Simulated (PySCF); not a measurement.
Constitutional and geometric isomers with formula CH5B3. Isolated molecules, 0 K electronic values unless said otherwise. One relaxed conformer stands for each flexible species; it need not be the lowest. Strings in code marks are SMILES.

Quantity: electronic energy of isomers of CH5B3 relative to `BBB=C`, in eV.

Case: `B=BBC`. Geometry of `B=BBC` (neutral, multiplicity 1, Å):

```xyz
9

B      2.7149     0.3240     0.0170
B      1.2139     0.0302     0.0952
B     -0.3251    -0.3311     0.0822
C     -1.4695     0.0530     1.0810
H      3.8633     0.5508    -0.0397
H     -0.6294    -1.0133    -0.8644
H     -2.2626     0.5773     0.5392
H     -1.9375    -0.8583     1.4651
H     -1.1680     0.6674     1.9274
```

Question: Predict the electronic energy of isomers of CH5B3 relative to `BBB=C` from TPSSh-D3(BJ)/def2-TZVP // CAM-B3LYP-D3(BJ)/def2-TZVP (PySCF).

Answer: 1.16 eV.
